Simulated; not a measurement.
# Decaying states in the gap of ScSF, part 2 of 2

A new crystal, ScSF: structure, gap and complex bands. It is built by putting Sc for Lu in the LuSF structure of space group R-3m, with the volume rescaled by atomic radii. The parent structure comes from the Materials Project.

r2SCAN DFT, plane waves, PAW files (the session's first sound run).

So far, gap on the k-mesh (eV): 1.88 in steps 3, 4 and 5.

The structure was built from a prototype and need not be the compound's stable phase.

### 6. Band edges at another level, cutoff 420 eV

This step: PBE DFT, plane waves, PAW files.

The edges again with PBE, at the same atoms. Against that run the cutoff is 420 eV against 500.

File input.yaml:

```yaml
crystal:
  lattice:
    - [1.8713030285, 1.0803973073, 8.0290048638]
    - [-1.8713030285, 1.0803973073, 8.0290048638]
    - [0.0, -2.1607946145, 8.0290048638]
  atoms:
    - { symbol: Sc, position: [0.0, 0.0, 0.0] }
    - { symbol: Sc, position: [0.5, 0.5, 0.5] }
    - { symbol: S, position: [0.6083700292, 0.6083700292, 0.6083700292] }
    - { symbol: S, position: [0.3916299708, 0.3916299708, 0.3916299708] }
    - { symbol: F, position: [0.8172465065, 0.8172465065, 0.8172465065] }
    - { symbol: F, position: [0.1827534935, 0.1827534935, 0.1827534935] }
kpoints:
  mp_grid: { grid: [8, 8, 8] }
  band_path: { path: [VBM, CBM], npoints: 30 }
scf:
  occupations: { method: fixed }
hamiltonian:
  xc: pbe
output:
  eigenvalues: true
```

Command:

```bash
$ dft run input.yaml --threads 2 --pin off --max-ram 4096MiB --backend cpu --events-out ev --progress --plain --runs-dir out
```

Run time: 8 s. Hardware: 2 threads of Arm Neoverse V2, shared host; peak memory 0.43 GiB; 16 s of CPU time.

This step gave:

```yaml
free_energy: -7703.2910 eV
fermi_energy: 7.486 eV
gap_on_the_k_mesh: 1.523 eV
gap_on_path: 1.523 eV, by band count; negative where bands overlap
direct_gap_on_path: 2.082 eV
```

The electronic bands at the labelled points (eV, zero at the Fermi level (highest filled level under fixed occupations); v1 is the highest filled band, c1 the lowest empty one):

| point | v4 | v3 | v2 | v1 | c1 | c2 | c3 | c4 |
| --- | --- | --- | --- | --- | --- | --- | --- | --- |
| VBM | -1.87 | -0.74 | 0.00 | 0.00 | 2.08 | 2.08 | 2.13 | 2.51 |
| halfway | -1.84 | -1.74 | -0.89 | -0.68 | 1.86 | 2.19 | 2.51 | 3.17 |
| CBM | -2.52 | -1.68 | -1.46 | -1.06 | 1.52 | 2.21 | 2.58 | 2.94 |

The searched edges give 1.52 eV, as on the mesh.

Between step 3 and this run (PBE and cutoff 420 eV) the value for the gap on the k-mesh moves from 1.88 eV to 1.52 eV.

### 7. Complex bands at another level, cutoff 420 eV

This step: PBE DFT, plane waves, PAW files; complex bands by layer matching along the plane's normal.

The complex bands at that level, over its own gap, at (0, 0) and (-0.5, -0.5).

File input.yaml:

```yaml
crystal:
  lattice:
    - [3.742606057, 0.0, 0.0]
    - [1.871303029, 3.241191922, 0.0]
    - [1.871303029, 1.080397307, 8.029004864]
  atoms:
    - { symbol: Sc, position: [0.0, 0.0, 0.0] }
    - { symbol: Sc, position: [0.5, 0.5, 0.5] }
    - { symbol: S, position: [0.3916299708, 0.3916299708, 0.8251100876] }
    - { symbol: S, position: [0.6083700292, 0.6083700292, 0.1748899124] }
    - { symbol: F, position: [0.1827534935, 0.1827534935, 0.4517395195] }
    - { symbol: F, position: [0.8172465065, 0.8172465065, 0.5482604805] }
kpoints:
  mp_grid: { grid: [8, 8, 8] }
scf:
  occupations: { method: fixed }
hamiltonian:
  xc: pbe
output:
  eigenvalues: true
  transmission:
    leads: [[0, 0]]
    kpoints: [[0.0, 0.0], [-0.5, -0.5]]
    e_range: [-1.0, 2.52]
    de: 0.07
```

It took 13 s on 2 threads; peak memory 0.42 GiB; 18 s of CPU time.

Numbers from this step:

```
level to which the leads are filled                       : 0.7617 eV from the Fermi level
decay constant at the filling level, zone centre          : 0.2133 Å⁻¹
decay constant at the filling level, slowest listed point : 0.2133 Å⁻¹
```

K parallel (0, 0); values up to 1.5 1/Å, a degenerate pair printed once or twice; energies at which all values exceed this have no row. Table of Im kz of the slowest decaying states by energy, zero at the highest filled level on the SCF mesh:

| energy (eV) | decay 1 (Å⁻¹) | decay 2 (Å⁻¹) | decay 3 (Å⁻¹) | decay 4 (Å⁻¹) |
| --- | --- | --- | --- | --- |
| -1.00 | 0.356 | 0.982 | 1.12 | 1.38 |
| -0.86 | 0.340 | 0.967 | 1.12 | 1.36 |
| -0.65 | 0.0736 | 0.303 | 0.944 | 1.12 |
| -0.44 | 0.128 | 0.239 | 0.922 | 1.12 |
| -0.30 | 0.150 | 0.162 | 0.907 | 1.12 |
| -0.16 | 0.167 | 0.892 | 1.12 | 1.27 |
| -0.02 | 0.181 | 0.876 | 1.12 | 1.25 |
| 0.05 | 0.112 | 0.186 | 0.869 | 1.12 |
| 0.26 | 0.200 | 0.221 | 0.845 | 1.12 |
| 0.40 | 0.206 | 0.252 | 0.829 | 1.12 |
| 0.54 | 0.210 | 0.271 | 0.812 | 1.11 |
| 0.75 | 0.213 | 0.286 | 0.787 | 1.11 |
| 0.96 | 0.212 | 0.289 | 0.76 | 1.11 |
| 1.10 | 0.209 | 0.286 | 0.742 | 1.10 |
| 1.24 | 0.204 | 0.279 | 0.723 | 1.07 |
| 1.45 | 0.191 | 0.260 | 0.694 | 1.04 |
| 1.66 | 0.170 | 0.228 | 0.664 | 0.997 |
| 1.80 | 0.149 | 0.196 | 0.644 | 0.966 |
| 1.94 | 0.118 | 0.146 | 0.623 | 0.930 |
| 2.15 | 0.592 | 0.859 | 1.07 | - |
| 2.36 | 0.560 | 0.738 | 1.07 | - |
| 2.50 | 0.0891 | 0.425 | 0.539 | 1.06 |

K parallel (-0.5, -0.5); values up to 1.5 1/Å, a degenerate pair printed once or twice; energies at which all values exceed this have no row. Table of Im kz of the slowest decaying states by energy, zero at the highest filled level on the SCF mesh:

| energy (eV) | decay 1 (Å⁻¹) | decay 2 (Å⁻¹) | decay 3 (Å⁻¹) | decay 4 (Å⁻¹) |
| --- | --- | --- | --- | --- |
| -1.0000 | 0.186 | 0.371 | 0.833 | 1.27 |
| -0.7200 | 0.369 | 0.427 | 0.801 | 1.22 |
| -0.5100 | 0.425 | 0.472 | 0.760 | 1.18 |
| -0.2300 | 0.439 | 0.465 | 0.663 | 1.11 |
| -0.0200 | 0.407 | 0.482 | 0.704 | 1.04 |
| 0.2600 | 0.375 | 0.491 | 0.642 | 0.867 |
| 0.4700 | 0.351 | 0.491 | 0.582 | 0.861 |
| 0.7500 | 0.313 | 0.482 | 0.539 | 0.807 |
| 1.0300 | 0.263 | 0.463 | 0.507 | 0.765 |
| 1.2400 | 0.209 | 0.442 | 0.484 | 0.734 |
| 1.5200 | 0.0249 | 0.401 | 0.451 | 0.693 |
| 1.7300 | 0.357 | 0.422 | 0.658 | 1.05 |
| 2.0100 | 0.128 | 0.261 | 0.371 | 0.606 |
| 2.2200 | 0.193 | 0.311 | 0.557 | 1.02 |
| 2.5000 | 0.207 | 0.238 | 0.465 | 0.997 |

At the listed wavevectors the last open channel is at -0.02 eV and the next at +1.59 eV on the grid. At +0.75 eV, the grid energy nearest the filling level (the middle of the gap on the SCF mesh), the slowest state at the listed wavevectors decays with κ = 0.213 Å⁻¹, its amplitude falling by e over 4.7 Å; the first such run, plane (001), gave 0.230 Å⁻¹ over as many of its listed wavevectors.

### 8. A repeat with changed settings

This step: r2SCAN DFT, plane waves, PAW files; complex bands by layer matching along the plane's normal; changed: output.transmission.e_range = [-1, 1], output.transmission.de = 0.05.

This run repeats an earlier one, its twin (the complex run, plane (001)), with two settings changed (output.transmission.e_range, output.transmission.de; files written aside). It is meant to test what the energy window and step decide. Where the input is shown as a difference, that is against the step before, not the twin.

Changes to input.yaml since step 7:

```diff
@@ -17,3 +17,3 @@
 hamiltonian:
-  xc: pbe
+  xc: r2scan
 output:
@@ -22,4 +22,4 @@
     leads: [[0, 0]]
-    kpoints: [[0.0, 0.0], [-0.5, -0.5]]
-    e_range: [-1.0, 2.52]
-    de: 0.07
+    kpoints: [[0.0, 0.0], [-0.5, -0.5], [0.5, 0.0]]
+    e_range: [-1, 1]
+    de: 0.05
```

Elapsed: 23 s, on 2 threads; peak memory 0.65 GiB.

Numbers from this step:

| Property | Result |
| --- | --- |
| free energy | -7724.8310 eV |
| Fermi energy | 7.243 eV |
| gap on the k-mesh | 1.879 eV |
| level to which the leads are filled | 0.9397 eV from the Fermi level |
| decay constant at the filling level, zone centre | 0.2298 Å⁻¹ |
| decay constant at the filling level, slowest listed point | 0.2298 Å⁻¹ |

K parallel (0, 0); values up to 1.5 1/Å, a degenerate pair printed once or twice; energies at which all values exceed this have no row. Im kz of the slowest decaying states against energy, zero at the highest filled level on the SCF mesh:

| energy (eV) | decay 1 (Å⁻¹) | decay 2 (Å⁻¹) | decay 3 (Å⁻¹) | decay 4 (Å⁻¹) |
| --- | --- | --- | --- | --- |
| -1.000 | 0.363 | 1.03 | 1.13 | 1.39 |
| -0.900 | 0.353 | 1.02 | 1.13 | 1.38 |
| -0.850 | 0.347 | 1.01 | 1.13 | 1.37 |
| -0.750 | 0.0461 | 0.332 | 1.00 | 1.13 |
| -0.700 | 0.0717 | 0.323 | 0.995 | 1.13 |
| -0.600 | 0.104 | 0.301 | 0.985 | 1.14 |
| -0.500 | 0.127 | 0.273 | 0.974 | 1.14 |
| -0.450 | 0.136 | 0.255 | 0.969 | 1.14 |
| -0.350 | 0.153 | 0.211 | 0.959 | 1.14 |
| -0.300 | 0.160 | 0.180 | 0.954 | 1.14 |
| -0.200 | 0.0573 | 0.172 | 0.943 | 1.14 |
| -0.100 | 0.183 | 0.933 | 1.14 | 1.29 |
| -0.050 | 0.187 | 0.928 | 1.14 | 1.28 |
| 0.000 | 0.00406 | 0.192 | 0.923 | 1.14 |
| 0.050 | 0.119 | 0.196 | 0.918 | 1.14 |
| 0.100 | 0.161 | 0.200 | 0.912 | 1.14 |
| 0.200 | 0.207 | 0.212 | 0.902 | 1.13 |
| 0.300 | 0.212 | 0.244 | 0.891 | 1.13 |
| 0.350 | 0.215 | 0.256 | 0.886 | 1.13 |
| 0.450 | 0.219 | 0.276 | 0.875 | 1.13 |
| 0.500 | 0.221 | 0.283 | 0.870 | 1.13 |
| 0.600 | 0.224 | 0.296 | 0.859 | 1.13 |
| 0.700 | 0.227 | 0.304 | 0.848 | 1.13 |
| 0.750 | 0.228 | 0.308 | 0.842 | 1.13 |
| 0.850 | 0.229 | 0.313 | 0.831 | 1.12 |
| 0.900 | 0.230 | 0.315 | 0.825 | 1.12 |
| 1.000 | 0.230 | 0.317 | 0.814 | 1.12 |

K parallel (-0.5, -0.5); values up to 1.5 1/Å, a degenerate pair printed once or twice; energies at which all values exceed this have no row. The Im kz of the slowest decaying states by energy, zero at the highest filled level on the SCF mesh:

| energy (eV) | decay 1 (Å⁻¹) | decay 2 (Å⁻¹) | decay 3 (Å⁻¹) | decay 4 (Å⁻¹) |
| --- | --- | --- | --- | --- |
| -1.000 | 0.240 | 0.380 | 0.866 | 1.30 |
| -0.900 | 0.316 | 0.400 | 0.857 | 1.29 |
| -0.800 | 0.364 | 0.418 | 0.847 | 1.27 |
| -0.700 | 0.399 | 0.436 | 0.836 | 1.25 |
| -0.600 | 0.426 | 0.454 | 0.823 | 1.23 |
| -0.500 | 0.447 | 0.473 | 0.806 | 1.22 |
| -0.400 | 0.464 | 0.494 | 0.784 | 1.19 |
| -0.300 | 0.477 | 0.521 | 0.749 | 1.17 |
| -0.200 | 0.488 | 0.496 | 0.657 | 1.15 |
| -0.100 | 0.463 | 0.497 | 0.683 | 1.12 |
| 0.000 | 0.445 | 0.504 | 0.703 | 1.09 |
| 0.100 | 0.432 | 0.509 | 0.721 | 1.06 |
| 0.200 | 0.420 | 0.513 | 0.739 | 1.02 |
| 0.300 | 0.409 | 0.516 | 0.727 | 0.784 |
| 0.400 | 0.399 | 0.517 | 0.651 | 0.889 |
| 0.500 | 0.388 | 0.517 | 0.620 | 0.919 |
| 0.600 | 0.377 | 0.516 | 0.598 | 0.894 |
| 0.700 | 0.366 | 0.514 | 0.581 | 0.873 |
| 0.800 | 0.355 | 0.511 | 0.567 | 0.855 |
| 0.900 | 0.342 | 0.507 | 0.555 | 0.839 |
| 1.000 | 0.329 | 0.502 | 0.544 | 0.824 |

K parallel (0.5, 0); values up to 1.5 1/Å, a degenerate pair printed once or twice; energies at which all values exceed this have no row. Im kz of the slowest decaying states against energy, zero at the highest filled level on the SCF mesh:

| energy (eV) | decay 1 (Å⁻¹) | decay 2 (Å⁻¹) | decay 3 (Å⁻¹) | decay 4 (Å⁻¹) |
| --- | --- | --- | --- | --- |
| -1.000 | 0.240 | 0.380 | 0.866 | 1.30 |
| -0.900 | 0.316 | 0.400 | 0.857 | 1.29 |
| -0.800 | 0.364 | 0.418 | 0.847 | 1.27 |
| -0.700 | 0.399 | 0.436 | 0.836 | 1.25 |
| -0.600 | 0.426 | 0.454 | 0.823 | 1.23 |
| -0.500 | 0.447 | 0.473 | 0.806 | 1.22 |
| -0.400 | 0.464 | 0.494 | 0.784 | 1.19 |
| -0.300 | 0.477 | 0.521 | 0.749 | 1.17 |
| -0.200 | 0.488 | 0.496 | 0.657 | 1.15 |
| -0.100 | 0.463 | 0.497 | 0.683 | 1.12 |
| 0.000 | 0.445 | 0.504 | 0.703 | 1.09 |
| 0.100 | 0.432 | 0.509 | 0.721 | 1.06 |
| 0.200 | 0.420 | 0.513 | 0.739 | 1.02 |
| 0.300 | 0.409 | 0.516 | 0.727 | 0.784 |
| 0.400 | 0.399 | 0.517 | 0.651 | 0.889 |
| 0.500 | 0.388 | 0.517 | 0.620 | 0.919 |
| 0.600 | 0.377 | 0.516 | 0.598 | 0.894 |
| 0.700 | 0.366 | 0.514 | 0.581 | 0.873 |
| 0.800 | 0.355 | 0.511 | 0.567 | 0.855 |
| 0.900 | 0.342 | 0.507 | 0.555 | 0.839 |
| 1.000 | 0.329 | 0.502 | 0.544 | 0.824 |

The least decay constant is 0.230 Å⁻¹ against 0.230 Å⁻¹ in the twin: no change within 1 %.

### 9. Summary of results

```json
{
  "band gap": "1.88 eV",
  "least decay constant at mid-gap, normal to (001)": "0.230 Å⁻¹",
  "least decay constant at mid-gap, normal to (101)": "0.217 Å⁻¹",
  "least decay constant, PBE": "0.213 Å⁻¹"
}
```

In words: With r2SCAN, the slowest decay at the wavevectors tried is κ = 0.217 Å⁻¹, normal to (101). Through such a film the transmission near mid-gap falls as exp(−2κd), a factor of ten every 5.3 Å. The directions tried decay at nearly the same rate. A free electron under a barrier of half the gap would need a mass of 0.19 mₑ to decay at this rate. With PBE the gap goes from 1.88 to 1.52 eV and the decay constant, over the first 2 listed wavevectors, from 0.230 to 0.213 Å⁻¹. The compound is made up by substitution; its stability against other phases and against distortions of the cell's symmetry was not tested. r2SCAN still narrows gaps, if less than LDA and GGA do, so real decay constants are likely larger.

[Logs are printed without paths, hosts, clocks, repeated set-up lines and the standing remarks that a program may print on its own settings, such as how far it seeks lower states.]

[Hosts, paths, dates, database ids (printed as entryN), source tags and the programs' standing remarks are cut or masked in the printed files.]

[New means built here by substitution; the compound itself may be known and measured.]
